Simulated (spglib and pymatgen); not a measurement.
**In₂AgS₃Cl structure problem**

In$_{2}$AgS$_{3}$Cl: trigonal, a = 7.8768 Å, b = 7.8768 Å, c = 18.8360 Å, α = 90.00°, β = 90.00°, γ = 120.00°.

Compute d for (203) and (123) and their interplanar angle.

d(203) = 2.997 Å, d(123) = 2.385 Å, angle between normals 37.3°; both lie in the zone [-6 -3 4].

Compute d for (113) and (1 -1 1) and their interplanar angle.

d(113) = 3.336 Å, d(1 -1 1) = 6.414 Å, angle between normals 79.6°; both lie in the zone [2 1 -1].

Give the spacings of the planes (2 3 -2) and (201) and the angle between them.

d(2 3 -2) = 1.544 Å, d(201) = 3.356 Å, angle between normals 41.4°; both lie in the zone [1 -2 -2].

Coordinates from mp-1224076 of the Materials Project (computed, not measured). (spglib and pymatgen; tolerance 0.01 Å.)
